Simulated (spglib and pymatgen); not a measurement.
Space group P6₃/mmc (No. 194); a = 7.3481 Å, b = 7.3481 Å, c = 5.8693 Å, α = 90.00°, β = 90.00°, γ = 120.00°

```csv
atom,site,symmetry,x,y,z
Tb,6h,mm2,0.1637,0.3275,0.2500
Pr,2d,-6m2,0.6667,0.3333,0.2500
```

What layers does a cut along (001) meet, and what is the surface unit cell?

Surface mesh 7.348 Å × 7.348 Å, angle 120.0°, area 46.76 Å². The stacking repeats (up to a lateral shift) every 5.869 Å. Layers (atoms within 0.1 Å grouped), per mesh:

```csv
layer,height (Å),atoms,gap to next (Å)
1,0.00,Pr Tb3,2.93
2,2.93,Pr Tb3,2.93
```

The structure is the DFT-relaxed one (GGA, GGA+U or r2SCAN) of Materials Project entry mp-1187318. Analysis: spglib and pymatgen, 0.01 Å.
